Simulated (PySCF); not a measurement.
Gas-phase reaction: 3 H2BNH2 → HBNH + 2 NH3 + 2 BH2

Computed with PySCF and rigid-rotor harmonic-oscillator thermochemistry at 1 bar. † marks an energy on the PBE0/def2-TZVP geometry and frequencies. MP2 and CCSD(T) freeze the core. Open shells (unrestricted): BH2 (multiplicity 2); the rest are closed-shell singlets. H2BNH2, HBNH: computed as isolated molecules; such fragments, hydroxides, amides, oligomers or adducts are transient or little studied in the gas. MP2 isn't extrapolated to the basis-set limit. CCSD(T) isn't extrapolated to the basis-set limit.

```tsv
level	ΔH°(298 K), kJ
CCSD(T)/def2-SVP†	875
M06-2X/def2-TZVP†	?
MP2/def2-TZVPP†	851
r2SCAN/def2-TZVP†	853
ωB97M-V/def2-TZVP†	?
```

**Question.** What belongs in the gaps?

**Answer.** 
- M06-2X/def2-TZVP†, ΔH°(298 K), kJ: 872
- ωB97M-V/def2-TZVP†, ΔH°(298 K), kJ: 885
